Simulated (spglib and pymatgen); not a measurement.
Simulated powder pattern, Cu Kα1, λ = 1.54056 Å (kinematic, ideal powder, no thermal factors, no anomalous dispersion; the 14 strongest lines at most, above 1 %, up to 2θ = 90°):

```csv
2θ (°),I/Imax (%)
12.38,25
14.24,100
15.93,45
17.15,31
17.31,35
25.38,14
25.40,17
27.58,21
30.50,19
35.45,19
36.87,13
43.75,24
44.87,19
52.13,13
```

Which structure gives this pattern?
(A) K3Cu2(BiS2)5, Pnnm (No. 58), a = 14.2829 Å, b = 17.7883 Å, c = 4.0348 Å, α = β = γ = 90.00°
(B) K3Ta2Cu3S8, C2/c (No. 15), a = 23.7096 Å, b = 5.5395 Å, c = 14.3896 Å, α = γ = 90.00°, β = 120.26°
(C) K7Ta(SO4)6, R-3, hexagonal axes (No. 148), a = b = 15.1894 Å, c = 9.2224 Å, α = β = 90.00°, γ = 120.00°
(D) KEu2CuS6, Fddd, origin choice 1 (No. 70), a = 8.2624 Å, b = 10.8208 Å, c = 42.6383 Å, α = β = γ = 90.00°

B, K3Ta2Cu3S8, C2/c (No. 15), a = 23.7096 Å, b = 5.5395 Å, c = 14.3896 Å, α = γ = 90.00°, β = 120.26°

Other candidates: K3Cu2(BiS2)5, DFT-relaxed, Materials Project mp-556522; KEu2CuS6, DFT-relaxed, Materials Project mp-680171; K7Ta(SO4)6, DFT-relaxed, Materials Project mp-17455.

Coordinates from mp-1197797 of the Materials Project (computed, not measured). Analysis: spglib and pymatgen, 0.01 Å.
